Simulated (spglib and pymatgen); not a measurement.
The cell below is in an arbitrary setting: basis, origin, orientation and order of atoms are not standard.

```
Ba2CoO4
1.0
  -11.09890    -2.81328    -6.05241
    9.08204     7.16154    -2.41545
   -9.93093    -8.60786    -5.06452
Ba Co O
8 4 16
Direct
  0.62028   0.35221   0.95794
  0.97700   0.51479   0.10122
  0.25516   0.89795   0.47727
  0.62028   0.65149   0.75722
  0.34212   0.26833   0.38117
  0.97700   0.81407   0.90050
  0.34212   0.27747   0.89031
  0.25516   0.88881   0.96813
  0.63475   0.77711   0.36868
  0.63475   0.22597   0.31754
  0.96253   0.38917   0.48976
  0.96253   0.94031   0.54090
  0.43690   0.26986   0.61695
  0.99712   0.16666   0.73676
  0.16038   0.54840   0.39347
  0.06913   0.68882   0.34068
  0.99712   0.15462   0.22472
  0.63975   0.97652   0.80359
  0.52815   0.84136   0.38166
  0.43690   0.61788   0.46497
  0.06913   0.32492   0.47678
  0.63975   0.54556   0.87263
  0.95753   0.18976   0.05485
  0.60016   0.01166   0.63372
  0.95753   0.62072   0.98581
  0.60016   0.99962   0.12168
  0.52815   0.47746   0.51776
  0.16038   0.89642   0.24149
```

Q: What is the symmetry of this crystal? Give space group, standard cell and sites.

A: Monoclinic, point group 2/m, Pearson symbol mP28; the primitive cell holds 28 atoms. Sites, in one of the equivalent choices of origin:

Space group P2₁/c (No. 14); a = 5.993 Å, b = 7.666 Å, c = 11.815 Å, α = γ = 90.00°, β = 118.03°

| atom | site | symmetry | x | y | z |
|---|---|---|---|---|---|
| Ba | 4e | 1 | 0.0435 | 0.9954 | 0.3102 |
| Ba | 4e | 1 | 0.3216 | 0.8504 | 0.0813 |
| Co | 4e | 1 | 0.3361 | 0.2756 | 0.0816 |
| O | 4e | 1 | 0.2295 | 0.3181 | 0.4237 |
| O | 4e | 1 | 0.1383 | 0.1740 | 0.1393 |
| O | 4e | 1 | 0.6589 | 0.2155 | 0.1779 |
| O | 4e | 1 | 0.3015 | 0.5060 | 0.0775 |

Structure: Materials Project mp-16887, relaxed with DFT. (spglib and pymatgen; tolerance 0.01 Å.)
